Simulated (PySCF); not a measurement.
C2H6ClF2GeN, singlet, at a GFN2-xTB geometry; PySCF with CASSCF(6,6)/STO-3G.

PySCF was given this input:
```python
from pyscf import gto, scf, mcscf
import numpy

mol = gto.Mole()
mol.atom = '''
    C    -2.09654935    1.23473501    0.63625584
    N    -1.50154404    0.19403667   -0.18459844
    C    -2.29370150   -1.02381396   -0.19700409
    Ge    0.32608687    0.04039788   -0.19434057
    F     0.89330017    1.61053941   -0.68229554
    F     0.67701985   -0.94632079   -1.58310490
    Cl    1.56300166   -0.61333174    1.37701366
    H    -2.23732045    0.92209629    1.67722479
    H    -3.06991373    1.48969752    0.21363877
    H    -1.46342585    2.12057576    0.61079681
    H    -3.26848885   -0.79359194   -0.63045624
    H    -2.44520458   -1.43884394    0.80594149
    H    -1.80202121   -1.76777647   -0.82219706
'''
mol.basis = 'sto-3g'
mol.verbose = 4
mol.build()

mf = scf.RHF(mol)
mf.kernel()
mc = mcscf.CASSCF(mf, 6, 6)
mc.fix_spin_(ss=0.0)
mc.kernel()
occ = numpy.linalg.eigvalsh(mc.fcisolver.make_rdm1(mc.ci, mc.ncas, mc.nelecas))[::-1]
ss = mc.fcisolver.spin_square(mc.ci, mc.ncas, mc.nelecas)[0]
print('natural occupations', occ.round(4), ' <S^2>', round(ss, 4))
```

### Question
Predict the main parts of the log of this PySCF run.

### Answer

```
PySCF version 2.14.0

[INPUT] verbose = 4
[INPUT] num. atoms = 13
[INPUT] num. electrons = 92
[INPUT] charge = 0
[INPUT] spin (= nelec alpha-beta = 2S) = 0
[INPUT] symmetry False subgroup None
[INPUT] Mole.unit = angstrom
[INPUT] Symbol           X                Y                Z      unit          X                Y                Z       unit  Magmom
[...]
nuclear repulsion = 749.054962056221
number of shells = 34
number of NR pGTOs = 174
number of NR cGTOs = 58
basis = sto-3g
ecp = {}

******** <class 'pyscf.scf.hf.RHF'> ********
method = RHF
initial guess = minao
damping factor = 0
level_shift factor = 0
DIIS = <class 'pyscf.scf.diis.CDIIS'>
diis_start_cycle = 1
diis_space = 8
diis_damp = 0
SCF conv_tol = 1e-09
SCF conv_tol_grad = None
SCF max_cycles = 50
direct_scf = True
direct_scf_tol = 1e-13
Set gradient conv threshold to 3.16228e-05
Initial guess from minao.
init E= -2832.09071919488
[...]
cycle= 1 E= -2834.44013829641  delta_E= -2.35  |g|= 0.482  |ddm|= 4.34
[...]
cycle= 2 E= -2834.55397122815  delta_E= -0.114  |g|= 0.116  |ddm|= 0.987
[...]
cycle= 3 E= -2834.56176829685  delta_E= -0.0078  |g|= 0.0375  |ddm|= 0.258
[...]
cycle= 4 E= -2834.56300835129  delta_E= -0.00124  |g|= 0.0107  |ddm|= 0.122
[...]
cycle= 5 E= -2834.56311804321  delta_E= -0.00011  |g|= 0.0022  |ddm|= 0.0424
[...]
cycle= 6 E= -2834.56312281605  delta_E= -4.77e-06  |g|= 0.00084  |ddm|= 0.00845
[...]
cycle= 7 E= -2834.56312338168  delta_E= -5.66e-07  |g|= 0.000231  |ddm|= 0.00292
[...]
cycle= 8 E= -2834.56312344443  delta_E= -6.28e-08  |g|= 4.92e-05  |ddm|= 0.00113
[...]
cycle= 9 E= -2834.56312344695  delta_E= -2.51e-09  |g|= 1.06e-05  |ddm|= 0.000224
[...]
cycle= 10 E= -2834.56312344706  delta_E= -1.15e-10  |g|= 3.3e-06  |ddm|= 3.88e-05
[...]
Extra cycle  E= -2834.56312344706  delta_E= 2.27e-12  |g|= 1.63e-06  |ddm|= 8e-06
converged SCF energy = -2834.56312344706

******** <class 'pyscf.mcscf.mc1step.CASSCF'> ********
CAS (3e+3e, 6o), ncore = 43, nvir = 9
max_cycle_macro = 50
max_cycle_micro = 4
conv_tol = 1e-07
conv_tol_grad = None
orbital rotation max_stepsize = 0.02
orbital rotation threshold for CI restart = 0.01
augmented hessian ah_max_cycle = 30
augmented hessian ah_conv_tol = 1e-12
augmented hessian ah_linear dependence = 1e-14
augmented hessian ah_level shift = 1e-08
augmented hessian ah_start_tol = 2.5
augmented hessian ah_start_cycle = 3
augmented hessian ah_grad_trust_region = 3
kf_trust_region = 3
kf_interval = 4
ci_response_space = 4
ci_grad_trust_region = 3
[...]
CASCI E = -2834.56955798039  S^2 = 0.0000000
[...]
macro iter  15 ( 21 JK    4 micro), CASSCF E = -2834.61435285437  dE =  9.69603675e-05  S^2 = 0.0000000
               |grad[o]|=0.00718  |grad[c]|=0.00412  |ddm|=0.0032  |maxRot[o]|=0.0127
macro iter  16 ( 19 JK    4 micro), CASSCF E = -2834.61510571409  dE = -7.52859727e-04  S^2 = 0.0000000
               |grad[o]|=0.00727  |grad[c]|=0.00156  |ddm|=0.00221  |maxRot[o]|=0.0322
macro iter  17 ( 20 JK    4 micro), CASSCF E = -2834.61534706956  dE = -2.41355470e-04  S^2 = 0.0000000
               |grad[o]|=0.00541  |grad[c]|=0.00364  |ddm|=0.00215  |maxRot[o]|=0.0152
macro iter  18 ( 21 JK    4 micro), CASSCF E = -2834.61531320756  dE =  3.38620007e-05  S^2 = 0.0000000
               |grad[o]|=0.00465  |grad[c]|=0.00508  |ddm|=0.00209  |maxRot[o]|=0.00769
macro iter  19 ( 21 JK    4 micro), CASSCF E = -2834.61583359975  dE = -5.20392186e-04  S^2 = 0.0000000
               |grad[o]|=0.00475  |grad[c]|=0.00126  |ddm|=0.00091  |maxRot[o]|=0.0341
macro iter  20 ( 17 JK    4 micro), CASSCF E = -2834.61585121830  dE = -1.76185495e-05  S^2 = 0.0000000
               |grad[o]|=0.00254  |grad[c]|=0.00223  |ddm|=0.000831  |maxRot[o]|=0.00483
macro iter  21 ( 13 JK    4 micro), CASSCF E = -2834.61587252625  dE = -2.13079529e-05  S^2 = 0.0000000
               |grad[o]|=0.00249  |grad[c]|=0.00226  |ddm|=0.000606  |maxRot[o]|=0.00482
macro iter  22 ( 13 JK    4 micro), CASSCF E = -2834.61602715292  dE = -1.54626668e-04  S^2 = 0.0000000
               |grad[o]|=0.00233  |grad[c]|=0.00219  |ddm|=0.000314  |maxRot[o]|=0.0244
macro iter  23 ( 10 JK    4 micro), CASSCF E = -2834.61604780221  dE = -2.06492941e-05  S^2 = 0.0000000
               |grad[o]|=0.000878  |grad[c]|=0.000587  |ddm|=0.000301  |maxRot[o]|=0.00786
macro iter  24 (  3 JK    1 micro), CASSCF E = -2834.61605382428  dE = -6.02206910e-06  S^2 = 0.0000000
               |grad[o]|=0.000447  |grad[c]|=0.000465  |ddm|=0.000124  |maxRot[o]|=0.00711
macro iter  25 (  3 JK    1 micro), CASSCF E = -2834.61605383527  dE = -1.09898792e-08  S^2 = 0.0000000
               |grad[o]|=3.87e-05  |grad[c]|=3.41e-05  |ddm|=2.83e-05  |maxRot[o]|=0.000323
1-step CASSCF converged in  25 macro (445 JK  93 micro) steps
CASSCF canonicalization
Density matrix diagonal elements [1.96260972 1.96882866 1.97742448 0.03434732 0.02832623 0.02846358]
CASSCF energy = -2834.61605383527
CASCI E = -2834.61605383527  E(CI) = -8.18893489728953  S^2 = 0.0000000
natural occupations [1.9797 1.968  1.963  0.0406 0.0279 0.0207]  <S^2> 0.0
```
